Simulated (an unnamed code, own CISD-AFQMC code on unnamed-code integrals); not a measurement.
H2B2O, SMILES `[H]/B=B/O` (charge 0, multiplicity 1).

Cartesian coordinates (Å):
```xyz
5

B      1.2967     0.0084     0.3012
B     -0.1856    -0.1272     0.0424
O     -1.4614    -0.3115    -0.2379
H      2.4346     0.1493     0.5313
H     -2.0842     0.2810     0.2049
```
Charge 0, multiplicity 1.

Frozen-core energies in cc-pVDZ from the unnamed code at a geometry from B3LYP-D3(BJ)/def2-TZVP; the HF reference has <S^2> = 0.00 (restricted, and unstable towards unrestricted orbitals) and the T1 diagnostic is 0.018.

| level | energy (Ha) |
|---|---|
| HF | -125.30926 |
| MP2 | -125.63695 |
| CCSD | -125.66748 |

Question: Estimate the energies of CCSD(T), CCSDT, phaseless AFQMC, CISD trial (own CISD-AFQMC code on the unnamed code integrals; ±0.39 mHa) and CCSDT(Q), and give each level's difference from CCSDT(Q).

Answer: 
```
level                                                                             energy (Ha)  difference from CCSDT(Q) (mHa)
--------------------------------------------------------------------------------  -----------  ------------------------------
MP2                                                                                -125.63695                           44.28
CCSD                                                                               -125.66748                           13.76
CCSD(T)                                                                            -125.67822                            3.01
CCSDT                                                                              -125.67993                            1.31
phaseless AFQMC, CISD trial (own CISD-AFQMC code on the unnamed code integrals; ±0.39 mHa)   -125.68075                            0.48
CCSDT(Q)                                                                           -125.68124                            0.00
```
